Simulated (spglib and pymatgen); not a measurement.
Simulated powder pattern, Cu Kα, λ = 1.54184 Å (kinematic, ideal powder, no thermal factors, no anomalous dispersion; the 14 strongest lines at most, above 1 %, up to 2θ = 90°):

```csv
2θ (°),I/Imax (%)
15.34,19
17.98,32
23.71,29
24.81,81
26.73,55
28.20,100
28.36,26
33.23,56
39.25,18
45.74,18
48.22,19
48.82,21
50.81,18
50.90,16
```

**Question.** To which candidate does the pattern belong?
A) Ba3TiFe2O9, P6₃mc (No. 186), a = b = 5.7745 Å, c = 14.1185 Å, α = β = 90.00°, γ = 120.00°
B) TiAg2(IO3)6, R-3, hexagonal axes (No. 148), a = b = 11.0824 Å, c = 11.5616 Å, α = β = 90.00°, γ = 120.00°
C) BaTi(IO3)6, R3, hexagonal axes (No. 146), a = b = 11.5550 Å, c = 11.3451 Å, α = β = 90.00°, γ = 120.00°
D) BaH4(IO)2, C2/c (No. 15), a = 11.1109 Å, b = 7.6599 Å, c = 8.8009 Å, α = γ = 90.00°, β = 110.96°

**Answer.** C, BaTi(IO3)6, R3, hexagonal axes (No. 146), a = b = 11.5550 Å, c = 11.3451 Å, α = β = 90.00°, γ = 120.00°

Other candidates: BaH4(IO)2, DFT-relaxed, Materials Project mp-24090; TiAg2(IO3)6, DFT-relaxed, Materials Project mp-1194095; Ba3TiFe2O9, DFT-relaxed, Materials Project mp-1228231.

Coordinates from mp-1227524 of the Materials Project (computed, not measured). Analysis: spglib and pymatgen, 0.01 Å.
